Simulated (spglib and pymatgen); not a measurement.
This cell was written in a non-standard basis with a shifted origin.

```cif
data_Ca4Pt4Sn4
_chemical_formula_sum 'Ca4 Pt4 Sn4'
_space_group_name_H-M_alt 'P 1'
_space_group_IT_number 1
_cell_length_a 11.76149
_cell_length_b 9.15834
_cell_length_c 4.62388
_cell_angle_alpha 120.324
_cell_angle_beta 66.850
_cell_angle_gamma 141.139
loop_
_space_group_symop_operation_xyz
  'x, y, z'
loop_
_atom_site_label
_atom_site_type_symbol
_atom_site_fract_x
_atom_site_fract_y
_atom_site_fract_z
_atom_site_occupancy
Ca1 Ca 0.19695 0.01409 0.93218 1
Ca2 Ca 0.69695 0.63813 0.05622 1
Ca3 Ca 0.16109 0.60227 0.05622 1
Ca4 Ca 0.66109 0.97823 0.93218 1
Pt1 Pt 0.97221 0.20238 0.34521 1
Pt2 Pt 0.38583 0.41398 0.64319 1
Pt3 Pt 0.88583 0.61600 0.34521 1
Pt4 Pt 0.47221 0.00036 0.64319 1
Sn1 Sn 0.34911 0.55574 0.32167 1
Sn2 Sn 0.00893 0.06062 0.66673 1
Sn3 Sn 0.50893 0.21556 0.32167 1
Sn4 Sn 0.84911 0.40080 0.66673 1
```

**Question.** Determine the space group and list the independent atoms.

**Answer.** Orthorhombic, point group mmm, Pearson symbol oP12; the primitive cell holds 12 atoms. Sites, in one of the equivalent choices of origin:

Space group Pnma (No. 62); a = 7.380 Å, b = 4.624 Å, c = 7.905 Å, α = β = γ = 90.00°

```json
[
 {"atom": "Ca", "site": "4c", "symmetry": ".m.", "x": "0.0179", "y": "0.7500", "z": "0.1880"},
 {"atom": "Sn", "site": "4c", "symmetry": ".m.", "x": "0.3299", "y": "0.2500", "z": "0.0775"},
 {"atom": "Pt", "site": "4c", "symmetry": ".m.", "x": "0.2068", "y": "0.2500", "z": "0.3990"}
]
```

Coordinates from mp-1102040 of the Materials Project (computed, not measured). (spglib and pymatgen; tolerance 0.01 Å.)
